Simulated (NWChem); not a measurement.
|  | SMILES | formula | geometry optimised at |
|---|---|---|---|
| A | CO[Si@H](N)F | CH6FNOSi | B3LYP/6-31G* (spherical d) |
| B | B(Br)(C)C | C2H6BBr | PBE0/def2-SVP |
| C | C=C(F)B(O)O | C2H4BFO2 | PBE0/def2-SVP |
| D | O[Si@H](F)[SiH3] | Si2H5OF | PBE0/def2-SVP |

Question: Rank by dipole moment, lowest first, as NWChem gives it at B3LYP/6-31G*. Flexible species stand in one conformer each, which need not be the lowest.

Answer: C (0.56 D), D (1.57 D), B (1.93 D), A (2.47 D)
